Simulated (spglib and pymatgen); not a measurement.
```
Ce3Cu4(P2O)2
1.0
   -1.94536     1.94536    13.41888
    1.94536    -1.94536    13.41888
    1.94536     1.94536   -13.41888
Ce Cu P O
3 4 4 2
Direct
  0.29787   0.29787   0.00000
  0.70213   0.70213   0.00000
  0.00000   0.00000   0.00000
  0.59795   0.09795   0.50000
  0.40205   0.90205   0.50000
  0.09795   0.59795   0.50000
  0.90205   0.40205   0.50000
  0.45514   0.45514   0.00000
  0.54486   0.54486   0.00000
  0.14697   0.14697   0.00000
  0.85303   0.85303   0.00000
  0.75000   0.25000   0.50000
  0.25000   0.75000   0.50000
```

**Question.** Give the reciprocal lattice vectors (with 2π) and the volume of the Brillouin zone.

**Answer.** rows in 1/Å:
```
0.0000  1.6149  0.2341
1.6149  0.0000  0.2341
1.6149  1.6149  0.0000
```

Zone volume 1.221 Å⁻³.

**Question.** Reduce the Γ-centred 16×16×16 Monkhorst–Pack mesh by symmetry and time reversal: how many points are left?

**Answer.** 349 of 4096.

Structure: Materials Project mp-1213889, relaxed with DFT. Analysis: spglib and pymatgen, 0.01 Å.
